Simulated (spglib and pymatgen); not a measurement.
Sr2SmTa(CuO4)2 in P4/mmm

Space group P4/mmm (No. 123); a = b = 3.9387 Å, c = 11.7654 Å, α = β = γ = 90.00°

| atom | site | symmetry | x | y | z |
|---|---|---|---|---|---|
| Sr | 2h | 4mm | 0.5000 | 0.5000 | 0.2006 |
| Sm | 1d | 4/mmm | 0.5000 | 0.5000 | 0.5000 |
| Ta | 1a | 4/mmm | 0.0000 | 0.0000 | 0.0000 |
| Cu | 2g | 4mm | 0.0000 | 0.0000 | 0.3597 |
| O | 4i | 2mm. | 0.0000 | 0.5000 | 0.3720 |
| O | 2f | mmm. | 0.0000 | 0.5000 | 0.0000 |
| O | 2g | 4mm | 0.0000 | 0.0000 | 0.1686 |

Q: Expand the sites to the full conventional cell.

A: 14 atoms, in fractional coordinates:

```
atom       x       y       z
----  ------  ------  ------
Sr    0.5000  0.5000  0.2006
Sr    0.5000  0.5000  0.7994
Sm    0.5000  0.5000  0.5000
Ta    0.0000  0.0000  0.0000
Cu    0.0000  0.0000  0.3597
Cu    0.0000  0.0000  0.6403
O     0.0000  0.5000  0.3720
O     0.0000  0.5000  0.6280
O     0.5000  0.0000  0.3720
O     0.5000  0.0000  0.6280
O     0.0000  0.5000  0.0000
O     0.5000  0.0000  0.0000
O     0.0000  0.0000  0.1686
O     0.0000  0.0000  0.8314
```

Coordinates from mp-20087 of the Materials Project (computed, not measured). (spglib and pymatgen; tolerance 0.01 Å.)
